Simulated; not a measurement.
Consider Te2Rh (1T sheet).

The cell holds 3 atoms: 1 Rh and 2 Te. Cell: a = 3.748 Å, b = 3.748 Å, c = 30.489 Å, α = 90.0°, β = 90.0°, γ = 120.0°. Vacuum lies along c.

```
Rh Te
1.0
     2.65029    0.00000   -2.65029
    -2.65029    2.65029    0.00000
    17.60259   17.60259   17.60259
Rh Te
1 2
Cartesian
  5.5842 5.5842 5.5842
  5.5422 8.1925 5.5422
  5.6262 5.6262 2.9759
```

The structure was relaxed with LDA. The structure was generated from a model, not taken from a measurement. The runs that relaxed it are not among those shown. The program's search for lower electronic states was switched off, so nothing shows that the state found is the lowest. Spin-orbit coupling is left out unless a run names it. PAW set soft_2, made with PBE.

A constrained-RPA run (non-magnetic LDA; Rh t2g + anion p, bands v9 to v1, 6×6×1 mesh, medium accuracy) builds 9 functions on bands 6.6 eV wide, with 17.0 electrons in the window. The bare on-site interaction is 15.5 eV and the bare J 0.61 eV.

Estimate U, U′ and J.

On the Rh t2g shell, U = 3.28 eV (21 % of the bare value), U′ = 2.40 eV, J = 0.43 eV.

The parent state is non-magnetic and the interaction static (zero frequency); U depends on the window and the orbitals, so it belongs to this model alone. A window that holds the anion p bands defines a model with explicit ligands; its U belongs to that model and is not the U of DFT+U.

Cost of the run (SCF and constrained RPA, LDA, Te2Rh, 3 atoms, k-mesh 6×6×1, cutoff 420 eV, screening k-mesh 6×6×1): 11 min of wall time on 4 threads of Arm Neoverse V2, shared host.

[Paths, hosts, dates, memory and timing lines, banners, echoed tables and standing remarks are left out of the program output.]

[Logs are printed without paths, hosts, clocks, repeated set-up lines and the standing remarks that a program may print on its own settings, such as how far it seeks lower states.]

[Runs of the session that timed out or met a known fault of the program may be left out.]

[Hosts, paths, dates, database ids (printed as entryN), source tags and the programs' standing remarks are cut or masked in the printed files.]
